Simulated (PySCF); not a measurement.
Gas-phase reaction: 2 GeH3F = 2 GeH3 + F2

Method: PySCF energies plus ideal-gas RRHO corrections (1 bar). † marks an energy on the PBE0/def2-TZVP geometry and frequencies; other levels use their own. MP2 and CCSD(T) freeze the core. 6-31G* has spherical d functions here. Open shells (unrestricted): GeH3 (multiplicity 2); the rest are closed-shell singlets. Ge: all electrons, no relativistic terms. GeH3: computed as isolated molecules; such fragments, hydroxides, amides, oligomers or adducts are transient or little studied in the gas. MP2 isn't extrapolated to the basis-set limit; its ΔH°(298 K) is 905.7 kJ in def2-SVP and 939.2 kJ in def2-TZVPP. CCSD(T) isn't extrapolated to the basis-set limit; its ΔH°(298 K) is 867.0 kJ in def2-SVP and 899.6 kJ in def2-TZVPP. The harmonic model lacks anharmonicity and excited electronic states, which grow with temperature; levels with a mode under 35 cm⁻¹ are left out.

```json
[
 {"level": "BLYP/def2-TZVP†", "ΔE electronic, kJ": "862", "ΔH°(298 K), kJ": "848", "ΔS°(298 K), J/K": "157", "ΔG°(1000 K), kJ": "690"},
 {"level": "CCSD(T)/def2-TZVPP†", "ΔE electronic, kJ": "914", "ΔH°(298 K), kJ": "900", "ΔS°(298 K), J/K": "157", "ΔG°(1000 K), kJ": "742"},
 {"level": "HF/6-31G*", "ΔE electronic, kJ": "868", "ΔH°(298 K), kJ": "853", "ΔS°(298 K), J/K": "159", "ΔG°(1000 K), kJ": "693"},
 {"level": "MP2/def2-SVP†", "ΔE electronic, kJ": "920", "ΔH°(298 K), kJ": "906", "ΔS°(298 K), J/K": "157", "ΔG°(1000 K), kJ": "748"},
 {"level": "MP2/def2-TZVPP†", "ΔE electronic, kJ": "953", "ΔH°(298 K), kJ": "939", "ΔS°(298 K), J/K": "157", "ΔG°(1000 K), kJ": "781"},
 {"level": "r2SCAN/def2-TZVP†", "ΔE electronic, kJ": "892", "ΔH°(298 K), kJ": "878", "ΔS°(298 K), J/K": "157", "ΔG°(1000 K), kJ": "720"},
 {"level": "LDA/def2-TZVP†", "ΔE electronic, kJ": "921", "ΔH°(298 K), kJ": "907", "ΔS°(298 K), J/K": "157", "ΔG°(1000 K), kJ": "749"},
 {"level": "ωB97M-V/def2-TZVP†", "ΔE electronic, kJ": "911", "ΔH°(298 K), kJ": "896", "ΔS°(298 K), J/K": "157", "ΔG°(1000 K), kJ": "739"}
]
```
ΔH° is lowest at BLYP/def2-TZVP† and highest at MP2/def2-TZVPP†. No reference value is set beside these.
